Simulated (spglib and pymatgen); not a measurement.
```cif
data_Ge16Sc20
_chemical_formula_sum 'Sc20 Ge16'
_space_group_name_H-M_alt 'Pnma'
_space_group_IT_number 62
_space_group_name_Hall '-P 2ac 2n'
_cell_length_a 7.17416
_cell_length_b 13.78570
_cell_length_c 7.23318
_cell_angle_alpha 90.000
_cell_angle_beta 90.000
_cell_angle_gamma 90.000
loop_
_atom_site_label
_atom_site_type_symbol
_atom_site_symmetry_multiplicity
_atom_site_Wyckoff_symbol
_atom_site_fract_x
_atom_site_fract_y
_atom_site_fract_z
_atom_site_occupancy
Sc1 Sc 8 d 0.12067 0.61926 0.33878 1
Sc2 Sc 8 d 0.03208 0.10045 0.17637 1
Sc3 Sc 4 c 0.21261 0.25000 0.50292 1
Ge1 Ge 8 d 0.21945 0.04312 0.53238 1
Ge2 Ge 4 c 0.07964 0.25000 0.88099 1
Ge3 Ge 4 c 0.34021 0.25000 0.14141 1
```

Task: Which lines does a powder of this crystal give with neutron radiation (λ = 1.5401 Å)?

Result: Simulated powder pattern, neutron, λ = 1.5401 Å (kinematic, ideal powder, no thermal factors, coherent scattering alone; the 30 strongest lines at most, above 1 %, up to 2θ = 90°):

```csv
2θ (°),d (Å),I/Imax (%),hkl
33.89,2.642,100,(132)
34.00,2.634,36,(231)
35.20,2.547,36,(202)
35.95,2.495,41,(042)
36.10,2.485,33,(240)
37.03,2.425,29,(151)
38.25,2.350,65,(241)
39.16,2.298,31,(060)
39.65,2.271,32,(301)
39.94,2.255,59,(113)
40.21,2.240,36,(311)
51.91,1.760,14,(153)
53.09,1.723,16,(080)
56.07,1.638,23,(134)
56.46,1.628,21,(431)
60.74,1.523,25,(343)
72.03,1.310,20,(174)
72.37,1.304,17,(471)
72.46,1.303,24,(541)
73.42,1.288,14,(0 10 2)
73.51,1.287,17,(2 10 0)
73.57,1.286,20,(373)
74.49,1.272,17,(193)
76.04,1.250,19,(245)
76.50,1.244,20,(542)
77.29,1.233,17,(503)
79.40,1.206,16,(006)
80.55,1.191,17,(610)
82.46,1.168,20,(1 11 2)
89.51,1.094,19,(435)
```

Coordinates from mp-1198803 of the Materials Project (computed, not measured). Analysis: spglib and pymatgen, 0.01 Å.
